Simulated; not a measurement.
Input (HF/def2-QZVPPD):
A basis named .json is the Basis Set Exchange file of that set.

Input for the program:
```yaml
crystal:
  periodic: [false, false, false]
  atoms:
    - {symbol: Mo, position_ang: [0.00238230, 0.00785297, -0.21397566]}
    - {symbol: F, position_ang: [1.73549190, 0.00011093, 0.51933710]}
    - {symbol: F, position_ang: [-1.74660930, -0.03675815, 0.47921597]}
basis:
  gaussian:
    orbitals: def2-QZVPPD.json
hamiltonian:
  xc: hf
total_charge: 1
magnetization: {spin_polarized: true, initial_magnetization: 3}
```

End of the output:

```
integrals: 0.09 GiB planned
1074 factors; their error is unknown
mean field: 0.82 GiB planned
mean field evaluation 1: about -7234.9366 eV, gradient 5.6e1 eV
mean field evaluation 2: about -7231.6161 eV, gradient 6.9e1 eV
mean field evaluation 4: about -7245.9594 eV, gradient 2.2e0 eV
mean field evaluation 8: about -7246.0661 eV, gradient 2.0e-1 eV
mean field evaluation 16: about -7246.1758 eV, gradient 1.2e-5 eV
mean field evaluation 32: about -7246.5172 eV, gradient 7.6e-5 eV
mean field evaluation 64: about -7246.2731 eV, gradient 1.0e0 eV
mean field evaluation 96: about -7244.9301 eV, gradient 6.3e-1 eV
mean field evaluation 128: about -7246.4768 eV, gradient 1.4e0 eV
mean field evaluation 160: about -7239.5060 eV, gradient 1.8e1 eV
mean field evaluation 192: about -7240.0025 eV, gradient 6.8e0 eV
mean field evaluation 224: about -7231.5930 eV, gradient 6.9e1 eV
mean field evaluation 256: about -7246.4749 eV, gradient 1.3e0 eV
mean field -7246.51720223 eV, -266.3045953162 hartree, gradient 9.6e-6 eV, S^2 3.765928; 4 other end points of the search recorded, 0 dependent functions left out
reference -7246.51720223 eV, -266.3045953162 hartree; 17, 14 occupied and 196, 199 virtual orbitals, 1074 factors
Total energy: -7246.51720223 eV, -266.3045953162 hartree
```

This state (charge 1, quartet) is run at the relaxed geometry of the species with charge 0 and multiplicity 5.
